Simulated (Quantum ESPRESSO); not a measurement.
MgTlF₃, space group Amm2 (No. 38):

```yaml
crystal:
  lattice:
    - [4.07704, 0.00000, 0.00000]
    - [0.00000, 2.88330, 2.88154]
    - [0.00000, -2.88330, 2.88154]
  atoms:
    - { symbol: Mg, position: [0.00000, 0.49922, 0.49922] }
    - { symbol: Tl, position: [0.50000, 0.99775, 0.99775] }
    - { symbol: F, position: [0.50000, 0.49741, 0.49741] }
    - { symbol: F, position: [0.00000, 0.99826, 0.49736] }
    - { symbol: F, position: [0.00000, 0.49736, 0.99826] }
```
The geometry is a computed Materials Project entry, not a measured one. It is MgTlF3 in Amm2; whether this form has been observed was not checked. Stability against distortions was not tested.

```tsv
site	Wyckoff letter	site symmetry
Mg	a	mm2
Tl	b	mm2
F1	b	mm2
F2	d	m
```

Cores are frozen. Against all-electron runs on small test molecules, this scheme's |Vzz| missed by −6 to +4 % (−29 % in KF) on F.

### Question
Where does symmetry force the field gradient to vanish or to be axial, and what does a PBE PAW density (pw.x of a modified build of Quantum ESPRESSO, JTH datasets) with the all-electron reconstruction of Petrilli and co-workers give?

### Answer
| site | by symmetry | Vzz (a.u.) | η_Q |
|---|---|---|---|
| Mg | η is free | under 0.02 | – |
| Tl | η is free | under 0.02 | – |
| F1 | η is free | 0.476 | 0.00 |
| F2 | η is free | 0.476 | 0.00 |
